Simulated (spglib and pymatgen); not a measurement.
**MnVAgO$_{4}$ in Pnma**

```cif
data_Ag4Mn4O16V4
_chemical_formula_sum 'Mn4 V4 Ag4 O16'
_space_group_name_H-M_alt 'Pnma'
_space_group_IT_number 62
_space_group_name_Hall '-P 2ac 2n'
_cell_length_a 9.76351
_cell_length_b 6.92035
_cell_length_c 5.45188
_cell_angle_alpha 90.000
_cell_angle_beta 90.000
_cell_angle_gamma 90.000
loop_
_atom_site_label
_atom_site_type_symbol
_atom_site_symmetry_multiplicity
_atom_site_Wyckoff_symbol
_atom_site_fract_x
_atom_site_fract_y
_atom_site_fract_z
_atom_site_occupancy
Mn1 Mn 4 a 0.00000 0.00000 0.00000 1
V1 V 4 c 0.32210 0.25000 0.02140 1
Ag1 Ag 4 c 0.15130 0.25000 0.49940 1
O1 O 4 c 0.13850 0.25000 0.06050 1
O2 O 4 c 0.11790 0.75000 0.21420 1
O3 O 8 d 0.38500 0.05090 0.17740 1
```

Question: Describe the stacking of atomic layers parallel to (010) and the surface mesh of an ideal cut.

Answer: Surface mesh 5.452 Å × 9.764 Å, angle 90.0°, area 53.23 Å². The stacking repeats (up to a lateral shift) every 6.920 Å. Layers (atoms within 0.1 Å grouped), per mesh:

```json
[
 {"layer": "1", "height (Å)": "0.00", "atoms": "Ag2 O4 V2", "formal charge": "+4", "gap to next (Å)": "1.38"},
 {"layer": "2", "height (Å)": "1.38", "atoms": "O2", "formal charge": "-4", "gap to next (Å)": "0.35"},
 {"layer": "3", "height (Å)": "1.73", "atoms": "Mn2", "formal charge": "+4", "gap to next (Å)": "0.35"},
 {"layer": "4", "height (Å)": "2.08", "atoms": "O2", "formal charge": "-4", "gap to next (Å)": "1.38"},
 {"layer": "5", "height (Å)": "3.46", "atoms": "Ag2 O4 V2", "formal charge": "+4", "gap to next (Å)": "1.38"},
 {"layer": "6", "height (Å)": "4.84", "atoms": "O2", "formal charge": "-4", "gap to next (Å)": "0.35"},
 {"layer": "7", "height (Å)": "5.19", "atoms": "Mn2", "formal charge": "+4", "gap to next (Å)": "0.35"},
 {"layer": "8", "height (Å)": "5.54", "atoms": "O2", "formal charge": "-4", "gap to next (Å)": "1.38"}
]
```

With formal charges Mn +2, V +5, Ag +1, O -2: every repeat unit of whole layers carries a dipole, Tasker type III (polar); the ideal cut needs charge compensation.

The structure is the DFT-relaxed one (GGA, GGA+U or r2SCAN) of Materials Project entry mp-542979. Analysis: spglib and pymatgen, 0.01 Å.
